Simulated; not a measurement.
What each level gives and costs: Cs₂InGaCl₆ (P1, 10 atoms in the cell)

Cell: a = 7.7333 Å, b = 7.7333 Å, c = 7.7333 Å, α = 60.00°, β = 60.00°, γ = 60.00°.

Program: an electronic-structure code, default PAW files made with PBE; each row names its functional.

Base settings: basis.ecutwfc = 420 eV; kpoints.mp_grid.grid = 2 2 2; hamiltonian.xc = hse06; hamiltonian.pseudopotentials = {kind: paw} (the program's default PAW files); scf.occupations.method = fixed.

Differences are taken from HSE06, a reference of convenience: it is no measurement, and no ranking of the functionals follows.

Core times come from one kind of shared machine and are given to one figure; runs under 30 s give none.

The starting cell comes from a database of computed structures (which also holds hypothetical and non-ambient phases and stackings), without a prior relaxation at this level. Its atoms were displaced at random from the sites of space group no. 225. The program's pressure includes its estimate of the finite-basis (Pulay) stress.

```
level   gap on the mesh less reference (eV)  pressure less reference (GPa)  largest difference in the force on any atom (eV/Å)  core time / reference (rough)
------  -----------------------------------  -----------------------------  --------------------------------------------------  -----------------------------
PBEsol                               -0.915                          -0.95                                               0.140                              –
PBE0                                  0.705                          -0.05                                               0.017                              1
HSE06                                 0.000                           0.00                                               0.000                              1
```

PBEsol ran in under 30 s, against roughly 400 s for HSE06.

Keys are those of the program.
